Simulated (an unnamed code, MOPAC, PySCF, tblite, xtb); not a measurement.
Scan of CH2, singlet (an excited state: the ground state is a triplet): map of symmetric stretch and bend. Scanned: C-H bond length and H-C-H angle.

- GFN2-xTB, 300 K electronic temperature (tblite)
- RHF/def2-SVP (PySCF)
- FCI/def2-SVP = full CI/def2-SVP, frozen core (unnamed code)
- RHF/def2-SVP (unnamed code)
- MP2/def2-SVP = unnamed code with MP2 on RHF/def2-SVP, frozen core
- CCSD/def2-SVP = CCSD on RHF/def2-SVP, frozen core in the unnamed code
- CCSD(T)/def2-SVP = CCSD(T) on RHF/def2-SVP, frozen core run with the unnamed code
- CASSCF(6,6)/def2-SVP (unnamed code)
- MRCISD+Q/def2-SVP = FIC MRCISD+Q on CASSCF(6,6)/def2-SVP, frozen core (unnamed code)
- NEVPT2/def2-SVP = SC NEVPT2 on CASSCF(6,6)/def2-SVP, frozen core in the unnamed code
- NEVPT4(SD)/def2-SVP = FIC NEVPT4(SD) on CASSCF(6,6)/def2-SVP, frozen core run with the unnamed code
- RKS-PBE0/def2-SVP = unnamed code with restricted PBE0/def2-SVP
- RKS-B3LYP/def2-SVP = restricted B3LYP/def2-SVP (unnamed code)
- RKS-PBE/def2-SVP = restricted PBE/def2-SVP in the unnamed code
- PM3, restricted, heats of formation (MOPAC)
- PM6, restricted, heats of formation (MOPAC)
- GFN1-xTB (xtb)
- RKS-B3LYP/6-31G* = restricted B3LYP/6-31G*, spherical d (PySCF 2.14.0)
- RMP2/3-21G = restricted MP2 (frozen core)/3-21G (PySCF)
- RKS-LDA (SVWN5)/6-31G* = restricted LDA (SVWN5)/6-31G*, spherical d in PySCF
- RKS-B3LYP/6-311+G** = PySCF with restricted B3LYP/6-311+G**, spherical d

Energies in kJ/mol at chosen points (x: C-H bond length (Å); y: H-C-H angle (°)), relative to x = 1.12, y = 99.15:

```tsv
method	(1.29, 88.17)	(1.23, 88.17)	(1.06, 111.53)	(1.50, 137.92)	(1, 160.28)	(1.50, 171.25)	(1, 111.53)
GFN2-xTB	70.2	42.1	1.9	273.5	84.2	396.7	30.6
RHF	87.7	49.8	7.5	367.6	143.2	510.3	41.4
FCI/def2-SVP	63.2	33.2	15.4	304.7	138.4	440.2	54.8
RHF/def2-SVP	87.7	49.8	7.5	367.6	143.2	510.3	41.4
MP2/def2-SVP	71.8	38.4	13.6	337.2	154.1	487.5	51.2
CCSD/def2-SVP	64.8	34.2	15.6	312.6	154.9	464.1	54.7
CCSD(T)/def2-SVP	63.3	33.2	15.7	306.6	149.1	451.8	55.1
CASSCF(6,6)/def2-SVP	51.4	25.8	20.5	276.9	168.8	429.5	63.8
MRCISD+Q/def2-SVP	63.4	33.3	15.6	306.1	137.9	447.9	54.9
NEVPT2/def2-SVP	57.6	29.3	18.3	296.1	141.2	438.8	59.3
NEVPT4(SD)/def2-SVP	62.3	32.6	16.1	304.5	138.1	446.4	55.7
RKS-PBE0/def2-SVP	61.6	31.6	16.7	314.2	146.1	454.5	56.1
RKS-B3LYP/def2-SVP	59.6	30.6	16.9	306.6	146.3	447.3	56.1
RKS-PBE/def2-SVP	47.4	22.1	21.7	283.6	151.9	426.3	64.8
PM3	85.7	48.9	2.9	324.5	102.9	439.6	29.3
PM6	88.5	51.2	-8.2	344.0	41.4	457.5	5.7
GFN1-xTB	88.4	52.0	0.6	329.9	102.6	438.3	29.2
RKS-B3LYP/6-31G*	60.9	32.3	15.5	312.5	151.0	470.4	51.5
RMP2/3-21G	59.1	33.5	11.2	299.9	145.7	461.8	47.7
RKS-LDA (SVWN5)/6-31G*	46.3	22.1	20.6	492.6	150.2	435.0	363.7
RKS-B3LYP/6-311+G**	65.2	35.3	11.8	309.5	131.6	447.4	45.6
```
